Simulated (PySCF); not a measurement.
Gas-phase reaction: 3 SiH2F2 + 2 O3 ⇌ 3 SiF2(OH)2

Energies from PySCF, thermal terms from the rigid-rotor harmonic-oscillator model, ideal gas at 1 bar. † marks an energy on the PBE0/def2-TZVP geometry and frequencies; other levels use their own. CCSD(T) freezes the core. 6-31G* has spherical d functions here. All species are closed-shell singlets. B3LYP is the form with VWN-RPA correlation. No R ln 2 is added for the mirror-image form of SiF2(OH)2. SiF2(OH)2: computed as isolated molecules; such fragments, hydroxides, amides, oligomers or adducts are transient or little studied in the gas. CCSD(T) isn't extrapolated to the basis-set limit; its ΔH°(298 K) is -2223.5 kJ in def2-SVP and -2396.3 kJ in def2-TZVPP. The harmonic model lacks anharmonicity and excited electronic states, which grow with temperature; levels with a mode under 35 cm⁻¹ are left out. Strong static correlation: O3. Internal rotation in SiF2(OH)2 is treated as a harmonic vibration of one conformer, which makes the entropy rough. Warning, large T1 diagnostic: O3 (CCSD(T)/def2-TZVPP†).

ΔH° and ΔS° at 298 K: B3LYP/6-31G* -2152 kJ, -284 J/K; B3LYP/def2-TZVP† -2312 kJ, -287 J/K; CCSD(T)/def2-TZVPP† -2396 kJ, -287 J/K.

Question: With the heat capacities included, give log10 K (1 bar) at 500, 1000, 1400, 1600, 2000 K from B3LYP/6-31G*, B3LYP/def2-TZVP†, CCSD(T)/def2-TZVPP†.

Answer: 
```
T (K)  B3LYP/6-31G*  B3LYP/def2-TZVP†  CCSD(T)/def2-TZVPP†
-----  ------------  ----------------  -------------------
500           210.3             226.9                235.6
1000           98.8             107.0                111.3
1400           67.1              72.9                 76.0
1600           57.2              62.3                 65.0
2000           43.5              47.5                 49.6
```
